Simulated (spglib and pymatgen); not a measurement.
```yaml
crystal:
  lattice:
    - [2.27035, -5.30912, 0.00000]
    - [2.27035, 5.30912, 0.00000]
    - [0.00000, 0.00000, 3.88198]
  atoms:
    - { symbol: Yb, position: [0.13826, 0.86174, 0.25000] }
    - { symbol: Yb, position: [0.86174, 0.13826, 0.75000] }
    - { symbol: Si, position: [0.43065, 0.56935, 0.25000] }
    - { symbol: Si, position: [0.56935, 0.43065, 0.75000] }
```

Question: Determine the space group and list the independent atoms.

Answer: Orthorhombic, point group mmm, Pearson symbol oS8; the primitive cell holds 4 atoms. Sites, in one of the equivalent choices of origin:

Space group Cmcm (No. 63); a = 4.5407 Å, b = 10.6182 Å, c = 3.8820 Å, α = 90.00°, β = 90.00°, γ = 90.00°

| atom | site | symmetry | x | y | z |
|---|---|---|---|---|---|
| Yb | 4c | m2m | 0.0000 | 0.1383 | 0.2500 |
| Si | 4c | m2m | 0.0000 | 0.4306 | 0.2500 |

The structure is the DFT-relaxed one (GGA, GGA+U or r2SCAN) of Materials Project entry mp-10651. (spglib and pymatgen; tolerance 0.01 Å.)
